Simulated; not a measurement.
Input and output of a zone-centre phonon calculation for Ga (Cmce, 4 atoms in the cell).

Method: PBEsol, default PAW files made with PBE (plane waves).

```
Ga
1.0
    2.24870    -3.81085     0.00000
    2.24870     3.81085     0.00000
    0.00000     0.00000     4.50735
Ga
4
Direct
  0.15490   0.84510   0.91900
  0.34510   0.65490   0.41900
  0.65490   0.34510   0.58100
  0.84510   0.15490   0.08100
```

Reference input (self-consistent single point, DFT, PBEsol, plane waves, default PAW files made with PBE): basis.ecutwfc = 30.9 Ry; kpoints.mp_grid.grid = 9 9 7; hamiltonian.xc = pbesol; hamiltonian.pseudopotentials = {kind: paw} (the program's default PAW files); scf.occupations.method = gaussian; scf.occupations.width = 0.0073 Ry. This run's input differs from it in these lines:

```diff
@@ -19,6 +19,5 @@
   occupations: { method: gaussian, width: 0.0073 Ry }
-output:
-  forces: true
-  eigenvalues: true
-  stress: true
+  convergence: { dr2_threshold: 1.0e-03 eV }
+phonons:
+  method: dfpt
```

Output (repeated stretches shortened):

```
SCF iter   1: F=—  HF=-14972.807970 eV  |F-HF|=—  |Δ(HF+E_count)|=         —  Δρ=2.10e-3  dr2=3.62e-3  ethr=1.77e-3  ⟨swp⟩=5.7  Hψ=19662  notcnv=0
all-band conjugate gradients solve this SCF's bands
preconditioner: auto → Kerker (q_TF=auto, 2.554 Å⁻¹)
SCF iter   2: F=—  HF=-14972.803918 eV  |F-HF|=—  |Δ(HF+E_count)|=   4.05e-3  Δρ=1.28e-3  dr2=1.59e-3  ethr=6.95e-6  ⟨swp⟩=2.1  Hψ=9777  notcnv=0
SCF iter   3: F=—  HF=-14972.803633 eV  |F-HF|=—  |Δ(HF+E_count)|=   2.84e-4  Δρ=4.19e-4  dr2=3.04e-4  ethr=3.06e-6  ⟨swp⟩=2.7  Hψ=9138  notcnv=0
SCF iter   4: F=—  HF=-14972.803593 eV  |F-HF|=—  |Δ(HF+E_count)|=   4.04e-5  Δρ=1.85e-4  dr2=5.05e-5  ethr=5.84e-7  ⟨swp⟩=2.0  Hψ=8985  notcnv=0
SCF iter   5: F=—  HF=-14972.803582 eV  |F-HF|=—  |Δ(HF+E_count)|=   1.10e-5  Δρ=2.44e-4  dr2=2.12e-5  ethr=9.70e-8  ⟨swp⟩=2.0  Hψ=9071  notcnv=0
SCF iter   6: F=-14972.803568 eV  HF=-14972.803569 eV  |F-HF|=1.56e-6  |Δ(HF+E_count)|=   1.28e-5  Δρ=3.93e-5  dr2=8.13e-7  ethr=4.08e-8  ⟨swp⟩=12.2  Hψ=48144  notcnv=0
SCF 1 converged in 6 iterations: F = -14972.803568 eV  dr2 = 8.13e-7
DFPT response loops at Γ: preconditioner auto → Kerker (q_TF=auto, 2.554 Å⁻¹) (partly filled bands, converged f_vac=0.002) …
Free energy (F): -14972.803568 eV
Internal energy: -14972.800007 eV  (E = F + TS)
E sigma→0 (E₀):  -14972.801788 eV
Entropy (-TS):   -0.003560 eV (-0.890 meV/atom)
Fermi energy:    9.073437 eV
--- Phonons (Γ-DFPT): 3 representative perturbations + reference, on 160 of 567 k-points (Σ response iterations 9) ---
  k mesh reduced under 2 symmetry operations, with k and −k counted as one. Each operation leaves every solved displacement unchanged or reverses it
  ASR residual: 4.643e-3 → 0.000e0 eV/Å²; symmetrization residual: 5.031e-8 eV/Å²
  ASR residual per site (eV/Å²): 4.64e-3 4.64e-3 4.64e-3 4.64e-3
  Γ frequencies (cm⁻¹): 0.00 0.00 0.00 39.75 85.81 95.49 105.15 146.58 178.29 183.14 214.49 239.88
  non-analytic LO–TO correction: not included (Born effective charges unavailable; polar crystals: no LO–TO splitting at Γ)
```

The run converged in 6 iterations. 

Summary of the result:
```
Property                                                                                             Result
--------------------------------------------------------  -------------------------------------------------
Free energy E − TS (on the zero of these files)                                              -14972.8036 eV
Fermi level (on the code's own zero)                                                                9.07 eV
Zone-centre frequencies (cm⁻¹; negative means imaginary)  0, 0, 0, 40, 86, 95, 105, 147, 178, 183, 214, 240
```

The starting cell has typed, rounded lattice constants, without a prior relaxation at this level. Its lattice was rescaled by up to half a per cent.

Cost on one core of a shared machine: roughly 3 min.

Keys are those of the program.
